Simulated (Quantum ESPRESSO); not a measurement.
```
BaO
1.0
    3.83772     0.00000     0.00000
   -1.91886     3.32357     0.00000
    0.00000     0.00000     6.58766
Ba O
2 2
Direct
  0.33333   0.66667   0.25000
  0.66667   0.33333   0.75000
  0.00000   0.00000   0.50000
  0.00000   0.00000   0.00000
```
The cell was made here from a computed Materials Project entry: strained by -1 % along the unique axis and by +0.5 % across it, atoms relaxed (PBE without dispersion, pw.x of a modified build of Quantum ESPRESSO, symmetry kept). The parent is BaO in P6₃/mmc; whether this form has been observed was not checked. Stability against distortions was not tested.

A lattice sum over point charges, one formal value an element (Ba +2, O -2), with no Sternheimer factor, costs far less than a self-consistent run. Taken along the main axis of each site's self-consistent tensor, it gives:

| site | V along that axis, point charges (a.u.) |
|---|---|
| Ba (atoms 1, 2) | -0.005 |
| O (atoms 3, 4) | -0.004 |

Task: How do the values of PBE PAW (JTH datasets; density from pw.x of Quantum ESPRESSO, gradients reconstructed from it by a script) compare?

Result: 
```csv
site,"Vzz, PAW (a.u.)",PAW over point charges
Ba,-1.065,200
O,-0.027,6.2
```
  Cores are frozen. Against all-electron runs on small test molecules, this scheme's |Vzz| missed by −2 to +6 % on O. Ba had no test against all-electron runs. Spin–orbit coupling is left out, a limit on Ba.
